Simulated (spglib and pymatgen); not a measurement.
**Pr$_{3}$Co$_{11}$B$_{4}$ structure problem**

The cell below is in an arbitrary setting: basis, origin, orientation and order of atoms are not standard.

```xyz
18
Lattice="8.6490 -0.4894 -2.1627 2.4082 2.9011 8.9741 -6.6768 -5.1127 -7.1136" Properties=species:S:1:pos:R:3 pbc="T T T"
B      7.6701    -0.9586    -1.5346
B      8.3924    -0.0884     1.1572
B      1.9041    -0.6324    -0.0928
B      2.6264     0.2379     2.5990
Co    -2.0219    -2.0783    -0.1066
Co     9.2353     0.9271     4.2983
Co    -3.0076    -3.2658    -3.7799
Co     1.3169    -3.5105    -4.8612
Co     3.4693     1.2533     5.7401
Co     3.0139    -1.4662     1.4624
Co    -1.3106    -1.2215     2.5438
Co     1.5349     0.7411     4.2640
Co     0.8237    -0.1157     1.6136
Co     0.1125    -0.9725    -1.0368
Co     2.3026    -2.3230    -1.1880
Pr     4.7648    -0.8223    -0.8966
Pr     6.3523     1.0902     5.0192
Pr     5.5316     0.1015     1.9611
```

Problem. Reduce this cell to its standard setting and name the space group.

Solution. Hexagonal, point group 6/mmm, Pearson symbol hP18; the primitive cell holds 18 atoms. Sites, in one of the equivalent choices of origin:

Space group P6/mmm (No. 191); a = 5.155 Å, b = 5.155 Å, c = 9.734 Å, α = 90.00°, β = 90.00°, γ = 120.00°

| atom | site | symmetry | x | y | z |
|---|---|---|---|---|---|
| Pr | 2e | 6mm | 0.0000 | 0.0000 | 0.3408 |
| Pr | 1a | 6/mmm | 0.0000 | 0.0000 | 0.0000 |
| Co | 3g | mmm | 0.5000 | 0.5000 | 0.5000 |
| Co | 6i | 2mm | 0.5000 | 0.5000 | 0.2047 |
| Co | 2c | -6m2 | 0.3333 | 0.6667 | 0.0000 |
| B | 4h | 3m. | 0.3333 | 0.6667 | 0.3500 |

Structure: Materials Project mp-5457, relaxed with DFT. Analysis: spglib and pymatgen, 0.01 Å.
